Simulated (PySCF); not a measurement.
Gas-phase reaction: TeO2 + 3 F2 → TeF6 + O2

Method: PySCF energies (xtb for GFN2) plus ideal-gas RRHO corrections (1 bar). † marks an energy on the PBE0/def2-TZVP geometry and frequencies; other levels use their own. MP2 freezes the core. Open shells (unrestricted): O2 (multiplicity 3); the rest are closed-shell singlets. GFN2 has no spin-polarisation term. Te: scalar-relativistic def2 core potential, no spin-orbit coupling. MP2 isn't extrapolated to the basis-set limit; its ΔH°(298 K) is -1292.2 kJ in def2-SVP and -1319.2 kJ in def2-TZVPP. The harmonic model lacks anharmonicity and excited electronic states, which grow with temperature; levels with a mode under 35 cm⁻¹ are left out.

```
level               ΔE electronic, kJ  ΔH°(298 K), kJ  ΔS°(298 K), J/K  ΔG°(1800 K), kJ
------------------  -----------------  --------------  ---------------  ---------------
GFN2-xTB                         -922            -911             -288             -433
HF/def2-TZVP†                   -1590           -1578             -336            -1008
MP2/def2-TZVPP†                 -1331           -1319             -336             -750
PBE/def2-TZVP†                  -1250           -1238             -336             -669
PBE0/def2-SVP†                  -1290           -1278             -336             -709
ωB97M-V/def2-TZVP†              -1370           -1358             -336             -789
```
ΔH° is lowest at HF/def2-TZVP† and highest at GFN2-xTB. No reference value is set beside these.
